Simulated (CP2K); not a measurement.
Band structure of ScAu2 (P1, 3 atoms in the cell).

```
CELL_PARAMETERS angstrom
      5.05367     0.00000     0.00000
      2.56810     4.35253     0.00000
     -3.81089    -2.17626     2.50612
ATOMIC_POSITIONS crystal
  Sc 0.00283 0.00434 0.00551
  Au 0.65758 0.66121 0.99910
  Au 0.33959 0.33445 0.99540
```

Computed with LDA (Pade form), GPW, DZVP-MOLOPT-SR-GTH basis, GTH-PADE potentials (GTH_POTENTIALS) run with CP2K.

Settings: CUTOFF = 600 Ry; REL_CUTOFF = 50 Ry; SMEAR/METHOD = FERMI_DIRAC; ELECTRONIC_TEMPERATURE = 1160.45 K; KPOINTS/SCHEME = MACDONALD 6 6 7 0.08333333333 0.08333333333 0; XC_FUNCTIONAL = PADE; Sc/BASIS_SET = DZVP-MOLOPT-SR-GTH-q11; Sc/POTENTIAL = GTH-PADE-q11; Au/BASIS_SET = DZVP-MOLOPT-SR-GTH-q11; Au/POTENTIAL = GTH-PADE-q11; METHOD = GPW; EPS_DEFAULT = 1e-10; EXTRAPOLATION = USE_GUESS; NGRIDS = 5.

The starting cell comes from a database of computed structures (which also holds hypothetical and non-ambient phases and stackings), without a prior relaxation at this level. Its atoms were displaced at random from the sites of space group no. 139. Spin-orbit coupling is off. Values carry the incompleteness of an atom-centred basis.

Levels in eV from the Fermi level, bands 14 to 19:
| point | 14 | 15 | 16 | 17 | 18 | 19 |
|---|---|---|---|---|---|---|
| Γ | -4.48 | -3.39 | -0.93 | 1.12 | 1.26 | 1.27 |
| X | -3.47 | -2.65 | -1.07 | -0.87 | 1.52 | 1.59 |
| Y | -3.50 | -2.72 | -1.72 | -0.52 | 1.55 | 1.70 |
| S | -3.17 | -2.82 | -2.56 | -1.71 | 1.44 | 1.78 |
| Z | -3.66 | -3.64 | -2.81 | 1.03 | 2.28 | 2.28 |
| S1 | -3.17 | -2.82 | -2.56 | -1.71 | 1.44 | 1.78 |
| N | -3.17 | -3.12 | -2.52 | 0.35 | 0.71 | 1.83 |
| P | -3.54 | -2.61 | -1.05 | -1.05 | 0.71 | 2.75 |
| Y1 | -3.50 | -2.72 | -1.72 | -0.52 | 1.55 | 1.70 |

Bands cross the Fermi level along this path, so the cell is metallic at this level.

Higher empty bands are left out: an atom-centred basis made for the valence describes them poorly.
